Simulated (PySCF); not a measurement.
SnH2FCl, SMILES [SnH2]([Cl])[F]. Geometry: r2SCAN-D4/def2-TZVP. The def2 effective core potentials stand for the cores of Sn; spin–orbit coupling is left out.

Question: Give the equilibrium geometry at r2SCAN-D4/def2-TZVP (PySCF confirms it by a frequency run) as bond lengths and angles, and its point group. (Estimate from the structure and the level; the computed values follow.)

Answer: point group Cs.
Atoms: Sn1 F2 Cl3 H4 H5. Bond lengths (Å): Sn1–F2 1.916, Sn1–Cl3 2.316, Sn1–H4 1.695, Sn1–H5 1.695. Angles (°): F2–Sn1–Cl3 104.5, F2–Sn1–H4 105.9, F2–Sn1–H5 105.9, Cl3–Sn1–H4 108.9, Cl3–Sn1–H5 108.9, H4–Sn1–H5 121.3.
